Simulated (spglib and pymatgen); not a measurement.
LaCeIn6: a form to analyse

This cell was written in a non-standard basis with a shifted origin.

```yaml
crystal:
  lattice:
    - [-7.80342, -6.98329, -1.39251]
    - [-2.03591, -10.34837, -0.60420]
    - [4.99479, 9.55398, 4.23994]
  atoms:
    - { symbol: Ce, position: [0.55073, 0.35333, 0.62441] }
    - { symbol: In, position: [0.29692, 0.59952, 0.37060] }
    - { symbol: In, position: [0.80454, 0.10714, 0.87822] }
    - { symbol: In, position: [0.79692, 0.09952, 0.37060] }
    - { symbol: In, position: [0.55073, 0.35333, 0.12441] }
    - { symbol: In, position: [0.05073, 0.85333, 0.62441] }
    - { symbol: In, position: [0.30454, 0.60714, 0.87822] }
    - { symbol: La, position: [0.05073, 0.85333, 0.12441] }
```

Question: What is the symmetry of this crystal? Give space group, standard cell and sites.

Answer: Tetragonal, point group 4/mmm, Pearson symbol tP8; the primitive cell holds 8 atoms. Sites, in one of the equivalent choices of origin:

Space group P4/mmm (No. 123); a = b = 4.754 Å, c = 9.434 Å, α = β = γ = 90.00°

| atom | site | symmetry | x | y | z |
|---|---|---|---|---|---|
| La | 1b | 4/mmm | 0.0000 | 0.0000 | 0.5000 |
| Ce | 1a | 4/mmm | 0.0000 | 0.0000 | 0.0000 |
| In | 1c | 4/mmm | 0.5000 | 0.5000 | 0.0000 |
| In | 1d | 4/mmm | 0.5000 | 0.5000 | 0.5000 |
| In | 4i | 2mm. | 0.0000 | 0.5000 | 0.2462 |

The structure is the DFT-relaxed one (GGA, GGA+U or r2SCAN) of Materials Project entry mp-1223179. Worked out with spglib and pymatgen to 0.01 Å.
